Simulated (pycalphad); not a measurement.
All values are pycalphad results on the COST 507 light-alloy database (1999) (1 atm), not direct measurements. No gas phase is included, though pure Mg would boil below 1600 K. The database dates from 1999; later assessments differ in places, in temperatures and in the compounds included. Diffusion is slow at the low end, where real alloys seldom reach equilibrium.

Molar enthalpy of Cu-22.11Mg (wt.%) in equilibrium (SER reference):

```csv
T (K),H (kJ/mol),phases
1600,40.53,liquid
1500,37.26,liquid
1400,34.00,liquid
1300,30.75,liquid
1200,27.54,liquid
1100,24.37,liquid
1050,22.80,liquid
1000,17.37,liquid + LAVES_C15
900,10.73,LAVES_C15 + liquid
800,3.30,LAVES_C15 + CUMG2
750,1.70,LAVES_C15 + CUMG2
700,0.16,LAVES_C15 + CUMG2
600,-2.75,LAVES_C15 + CUMG2
500,-5.48,LAVES_C15 + CUMG2
400,-8.05,LAVES_C15 + CUMG2
```

Cooling from 1050 K to 800 K, across the freezing range, releases 19.5 kJ/mol, or 417 J/g. The slope is 31 J/(mol K) in the liquid and 32 J/(mol K) just below the solidus, where it includes any heat of precipitation. Liquidus 1035 K, solidus 825 K. Changes were sought between steps of 50 K, so a narrower field can be missed.

Database names, with the compositions (at.%) that they take in these runs: LAVES_C15: Cu 65-67 Mg 33-35; CUMG2: Mg 67 Cu 33.
